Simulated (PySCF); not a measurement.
Gas-phase reaction: GeHCl + 2 Cl → GeHCl₃

Energies from PySCF, thermal terms from the rigid-rotor harmonic-oscillator model, ideal gas at 1 bar. † marks an energy on the PBE0/def2-TZVP geometry and frequencies. CCSD(T) freezes the core. Open shells (unrestricted): Cl (multiplicity 2, electronic degeneracy 6); the rest are closed-shell singlets. Spin-orbit splitting is ignored; it lowers the true energy and changes the entropy of Cl. Ge: all electrons, no relativistic terms. GeHCl: computed as isolated molecules; such fragments, hydroxides, amides, oligomers or adducts are transient or little studied in the gas. CCSD(T) isn't extrapolated to the basis-set limit; its ΔH°(298 K) is -607.8 kJ in def2-SVP and -652.3 kJ in def2-TZVPP. The harmonic model lacks anharmonicity and excited electronic states, which grow with temperature; levels with a mode under 35 cm⁻¹ are left out.

| level | ΔE electronic, kJ | ΔH°(298 K), kJ | ΔS°(298 K), J/K | ΔG°(800 K), kJ |
|---|---|---|---|---|
| CCSD(T)/def2-SVP† | -616 | -608 | -271 | -391 |
| CCSD(T)/def2-TZVPP† | -661 | -652 | -271 | -436 |
| M06-2X/def2-TZVP† | -690 | -681 | -271 | -464 |
| PBE/def2-TZVP† | -667 | -659 | -271 | -442 |
| PBE0/def2-SVP† | -667 | -659 | -271 | -442 |
| LDA/def2-TZVP† | -781 | -772 | -271 | -556 |
ΔH° is lowest at LDA/def2-TZVP† and highest at CCSD(T)/def2-SVP†. No reference value is set beside these.
